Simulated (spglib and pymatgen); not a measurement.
# K2PdBr3Cl structure problem

```cif
data_Br6Cl2K4Pd2
_chemical_formula_sum 'K4 Pd2 Br6 Cl2'
_space_group_name_H-M_alt 'Amm2'
_space_group_IT_number 38
_space_group_name_Hall 'A 2 -2'
_cell_length_a 4.37688
_cell_length_b 10.51538
_cell_length_c 10.56384
_cell_angle_alpha 90.000
_cell_angle_beta 90.000
_cell_angle_gamma 90.000
loop_
_atom_site_label
_atom_site_type_symbol
_atom_site_symmetry_multiplicity
_atom_site_Wyckoff_symbol
_atom_site_fract_x
_atom_site_fract_y
_atom_site_fract_z
_atom_site_occupancy
K1 K 4 e 0.50000 0.25540 0.24990 1
Pd1 Pd 2 a 0.00000 0.00000 0.99763 1
Br1 Br 2 a 0.00000 0.00000 0.23033 1
Br2 Br 4 d 0.00000 0.26551 0.49837 1
Cl1 Cl 2 a 0.00000 0.00000 0.77549 1
```

Q: Compute the powder pattern for Fe Kα radiation (λ = 1.93735 Å).

A: Simulated powder pattern, Fe Kα, λ = 1.93735 Å (kinematic, ideal powder, no thermal factors, no anomalous dispersion; the 30 strongest lines at most, above 1 %, up to 2θ = 90°):

```json
[
 {"2θ (°)": "14.94", "d (Å)": "7.453", "I/Imax (%)": "100", "hkl": "(011)"},
 {"2θ (°)": "25.57", "d (Å)": "4.377", "I/Imax (%)": "66", "hkl": "(100)"},
 {"2θ (°)": "29.74", "d (Å)": "3.774", "I/Imax (%)": "42", "hkl": "(111)"},
 {"2θ (°)": "30.14", "d (Å)": "3.726", "I/Imax (%)": "6.3", "hkl": "(022)"},
 {"2θ (°)": "33.41", "d (Å)": "3.370", "I/Imax (%)": "41", "hkl": "(102)"},
 {"2θ (°)": "33.47", "d (Å)": "3.364", "I/Imax (%)": "16", "hkl": "(120)"},
 {"2θ (°)": "33.73", "d (Å)": "3.339", "I/Imax (%)": "5.7", "hkl": "(013)"},
 {"2θ (°)": "33.86", "d (Å)": "3.327", "I/Imax (%)": "6.0", "hkl": "(031)"},
 {"2θ (°)": "39.93", "d (Å)": "2.837", "I/Imax (%)": "52", "hkl": "(122)"},
 {"2θ (°)": "42.80", "d (Å)": "2.655", "I/Imax (%)": "6.5", "hkl": "(113)"},
 {"2θ (°)": "43.04", "d (Å)": "2.641", "I/Imax (%)": "37", "hkl": "(004)"},
 {"2θ (°)": "43.24", "d (Å)": "2.629", "I/Imax (%)": "37", "hkl": "(040)"},
 {"2θ (°)": "50.73", "d (Å)": "2.261", "I/Imax (%)": "19", "hkl": "(104)"},
 {"2θ (°)": "50.91", "d (Å)": "2.254", "I/Imax (%)": "19", "hkl": "(140)"},
 {"2θ (°)": "52.54", "d (Å)": "2.188", "I/Imax (%)": "22", "hkl": "(200)"},
 {"2θ (°)": "54.94", "d (Å)": "2.100", "I/Imax (%)": "7.5", "hkl": "(211)"},
 {"2θ (°)": "55.72", "d (Å)": "2.073", "I/Imax (%)": "17", "hkl": "(142)"},
 {"2θ (°)": "55.76", "d (Å)": "2.071", "I/Imax (%)": "6.6", "hkl": "(015)"},
 {"2θ (°)": "56.02", "d (Å)": "2.063", "I/Imax (%)": "6.8", "hkl": "(051)"},
 {"2θ (°)": "62.31", "d (Å)": "1.872", "I/Imax (%)": "9.5", "hkl": "(115)"},
 {"2θ (°)": "62.55", "d (Å)": "1.866", "I/Imax (%)": "10", "hkl": "(151)"},
 {"2θ (°)": "62.65", "d (Å)": "1.863", "I/Imax (%)": "22", "hkl": "(044)"},
 {"2θ (°)": "68.81", "d (Å)": "1.714", "I/Imax (%)": "15", "hkl": "(144)"},
 {"2θ (°)": "70.18", "d (Å)": "1.685", "I/Imax (%)": "17", "hkl": "(204)"},
 {"2θ (°)": "70.33", "d (Å)": "1.682", "I/Imax (%)": "17", "hkl": "(240)"},
 {"2θ (°)": "76.78", "d (Å)": "1.560", "I/Imax (%)": "5.8", "hkl": "(126)"},
 {"2θ (°)": "77.07", "d (Å)": "1.555", "I/Imax (%)": "6.0", "hkl": "(162)"},
 {"2θ (°)": "86.13", "d (Å)": "1.419", "I/Imax (%)": "19", "hkl": "(244)"},
 {"2θ (°)": "86.71", "d (Å)": "1.411", "I/Imax (%)": "6.8", "hkl": "(155)"},
 {"2θ (°)": "88.56", "d (Å)": "1.387", "I/Imax (%)": "6.2", "hkl": "(146)"}
]
```

The structure is the DFT-relaxed one (GGA, GGA+U or r2SCAN) of Materials Project entry mp-1223861. Analysis: spglib and pymatgen, 0.01 Å.
